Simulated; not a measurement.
System: BPWSeS (heterobilayer).

The cell holds 5 atoms: 1 W, 1 S, 1 Se, 1 B and 1 P. Its edges and angles: a = 3.211 Å, b = 3.211 Å, c = 36.600 Å, α = 90.0°, β = 90.0°, γ = 120.0°. Regions: layer 1 (WSSe), 3 atoms (1 W, 1 S and 1 Se); layer 2 (BP-hc), 2 atoms (1 B and 1 P). Vacuum lies along c.

```xyz
5
Lattice="3.2112 0.0000 0.0000 -1.6056 2.7810 0.0000 0.0000 0.0000 36.6000" Properties=species:S:1:pos:R:3
W     0.0000    1.8540   16.6608
S     1.6056    0.9270   18.2045
Se    1.6056    0.9270   14.9389
B     1.6056    0.9270   21.6611
P     0.0000    0.0000   21.6583
```

The structure was relaxed with PBE-D3(BJ). The runs that relaxed it are not among those shown. Spin-orbit coupling is left out unless a run names it.

Gaps computed with an electronic-structure code without a self-energy: PBE 0.93 eV, PBE+SOC 0.90 eV and HSE06 1.41 eV.

What gap should G0W0 on PBE give (6×6×1 mesh, 482 empty bands, screening to 75 eV, PAW set soft_1 files)?

About 1.52 eV: on its mesh the run moves the gap from 0.92 eV by +0.60 eV. Among the scalar-relativistic levels given, HSE06 is nearest (−0.11 eV). Spin-orbit coupling is not in that value; its −0.03 eV at the PBE level would bring it to about 1.48 eV. Bands and cutoff are finite, so the gap is not at the basis limit. The miss can reach some tenths of an eV and take either sign; the mesh is an error of its own. The mesh in the plane is coarse for a sheet; gap and any exciton binding can still move on denser ones. The many-body steps are scalar-relativistic: spin-orbit coupling is not in them.

Measured cost of this study's runs, whether or not they are used above (BPWSeS, 5 atoms, cutoff 420 eV), all on 4 threads of Intel Xeon Platinum 8259CL at 2.50GHz (Skylake/Cascade Lake), shared host:

| run | level | k-mesh | empty bands | screening cutoff | frequencies | wall time |
| --- | --- | --- | --- | --- | --- | --- |
| SCF and bands | PBE | 9×9×1 | – | – | – | 7.8 s |
| G0W0 | PBE | 6×6×1 | 482 | 75 eV | contour deformation | 3.8 min |
| SCF and bands | HSE06 | 6×6×1 | – | – | – | 84 s |
| SCF and bands | PBE, spin-orbit | 9×9×1 | – | – | – | 24 s |

[Paths, hosts, dates, memory and timing lines, banners, echoed tables and standing remarks are left out of the program output.]

[Logs are printed without paths, hosts, clocks, repeated set-up lines and the standing remarks that a program may print on its own settings, such as how far it seeks lower states.]

[Runs of the session that timed out or met a known fault of the program may be left out.]

[Cells called generated may have been cut or substituted from an entry of the Crystallography Open Database or the Materials Project.]

[Hosts, paths, dates, database ids (printed as entryN), source tags and the programs' standing remarks are cut or masked in the printed files.]
